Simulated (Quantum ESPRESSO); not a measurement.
Rb₂LiBiF₆, space group I4/mmm (No. 139):

```yaml
crystal:
  lattice:
    - [0.00000, 4.47089, 4.33809]
    - [4.47089, 0.00000, 4.33809]
    - [4.47089, 4.47089, 0.00000]
  atoms:
    - { symbol: Rb, position: [0.25000, 0.25000, 0.25000] }
    - { symbol: Rb, position: [0.75000, 0.75000, 0.75000] }
    - { symbol: Li, position: [0.50000, 0.50000, 0.50000] }
    - { symbol: Bi, position: [0.00000, 0.00000, 0.00000] }
    - { symbol: F, position: [0.26223, 0.26223, 0.73777] }
    - { symbol: F, position: [0.73777, 0.73777, 0.26223] }
    - { symbol: F, position: [0.74494, 0.25506, 0.25506] }
    - { symbol: F, position: [0.25506, 0.74494, 0.74494] }
    - { symbol: F, position: [0.25506, 0.74494, 0.25506] }
    - { symbol: F, position: [0.74494, 0.25506, 0.74494] }
```
The cell was made here from a computed Materials Project entry: strained by -2 % along the cube axis and by +1 % across it, atoms relaxed (PBE without dispersion, pw.x of a modified build of Quantum ESPRESSO, symmetry kept). The parent is Rb2LiBiF6 in Fm-3m; whether this form has been observed was not checked. Stability against distortions was not tested.

| site | Wyckoff letter | site symmetry |
|---|---|---|
| Rb | d | -4m2 |
| Li | b | 4/mmm |
| Bi | a | 4/mmm |
| F1 | e | 4mm |
| F2 | h | m2m |

Cores are frozen. Against all-electron runs on small test molecules, this scheme's |Vzz| missed by −6 to +4 % (−29 % in KF) on F. Bi had no test against all-electron runs. Spin–orbit coupling is left out, a limit on Bi.

Problem. Where does symmetry force the field gradient to vanish or to be axial, and what does a PBE PAW density (pw.x of Quantum ESPRESSO, JTH datasets) with the all-electron reconstruction of Petrilli and co-workers give?

Solution. 
```
site                                by symmetry  Vzz (a.u.)   η_Q
----  -----------------------------------------  ----------  ----
Rb    axial, η = 0 (an axis of order 3 or more)  under 0.02     –
Li    axial, η = 0 (an axis of order 3 or more)  under 0.02     –
Bi    axial, η = 0 (an axis of order 3 or more)       0.054  0.00
F1    axial, η = 0 (an axis of order 3 or more)       0.573  0.00
F2                                    η is free       0.559  0.05
```
